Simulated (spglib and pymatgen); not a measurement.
# Na2CoNiF7 in Imma

Space group Imma (No. 74); a = 7.3655 Å, b = 10.3870 Å, c = 7.3746 Å, α = 90.00°, β = 90.00°, γ = 90.00°

| atom | site | symmetry | x | y | z |
|---|---|---|---|---|---|
| Na | 4a | 2/m.. | 0.0000 | 0.0000 | 0.0000 |
| Na | 4c | .2/m. | 0.2500 | 0.2500 | 0.2500 |
| Co | 4d | .2/m. | 0.2500 | 0.2500 | 0.7500 |
| Ni | 4b | 2/m.. | 0.0000 | 0.0000 | 0.5000 |
| F | 8h | m.. | 0.0000 | 0.0993 | 0.2672 |
| F | 16j | 1 | 0.2102 | 0.1197 | 0.5728 |
| F | 4e | mm2 | 0.0000 | 0.7500 | 0.1600 |

List all atoms of the conventional cell.

44 atoms, in fractional coordinates:

```
atom       x       y       z
----  ------  ------  ------
Na    0.0000  0.0000  0.0000
Na    0.0000  0.5000  0.0000
Na    0.5000  0.0000  0.5000
Na    0.5000  0.5000  0.5000
Na    0.2500  0.2500  0.2500
Na    0.2500  0.7500  0.7500
Na    0.7500  0.2500  0.2500
Na    0.7500  0.7500  0.7500
Co    0.2500  0.2500  0.7500
Co    0.2500  0.7500  0.2500
Co    0.7500  0.2500  0.7500
Co    0.7500  0.7500  0.2500
Ni    0.0000  0.0000  0.5000
Ni    0.0000  0.5000  0.5000
Ni    0.5000  0.0000  0.0000
Ni    0.5000  0.5000  0.0000
F     0.0000  0.0993  0.2672
F     0.0000  0.4007  0.2672
F     0.0000  0.5993  0.7328
F     0.0000  0.9007  0.7328
F     0.5000  0.0993  0.2328
F     0.5000  0.4007  0.2328
F     0.5000  0.5993  0.7672
F     0.5000  0.9007  0.7672
F     0.2102  0.1197  0.5728
F     0.2102  0.3803  0.5728
F     0.2102  0.6197  0.4272
F     0.2102  0.8803  0.4272
F     0.2898  0.1197  0.9272
F     0.2898  0.3803  0.9272
F     0.2898  0.6197  0.0728
F     0.2898  0.8803  0.0728
F     0.7102  0.1197  0.9272
F     0.7102  0.3803  0.9272
F     0.7102  0.6197  0.0728
F     0.7102  0.8803  0.0728
F     0.7898  0.1197  0.5728
F     0.7898  0.3803  0.5728
F     0.7898  0.6197  0.4272
F     0.7898  0.8803  0.4272
F     0.0000  0.2500  0.8400
F     0.0000  0.7500  0.1600
F     0.5000  0.2500  0.6600
F     0.5000  0.7500  0.3400
```

The structure is the DFT-relaxed one (GGA, GGA+U or r2SCAN) of Materials Project entry mp-1210483. Analysis: spglib and pymatgen, 0.01 Å.
